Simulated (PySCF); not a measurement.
Gas-phase reaction: 2 Cu + F2 = 2 CuF

Computed with PySCF and rigid-rotor harmonic-oscillator thermochemistry at 1 bar. Table values come from the NASA 1993 polynomials. † marks an energy on the PBE0/def2-TZVP geometry and frequencies. Open shells (unrestricted): Cu (multiplicity 2); the rest are closed-shell singlets. Cu: all electrons, no relativistic terms. For this reaction the table lies outside the span of B3LYP, CCSD(T), M06-2X, MP2, PBE0, r2SCAN, ωB97M-V, ωB97X-V in their largest bases here; which side is off was not settled. The table's entry may be an old estimate for CuF (not checked at source).

M06-2X/def2-TZVP† gives ΔH°(298 K) = -612.3 kJ.

Task: What does LDA/def2-TZVP† give, and where does the table lie?

Result: LDA/def2-TZVP†: -646.5 kJ. Table: -700.3 kJ.
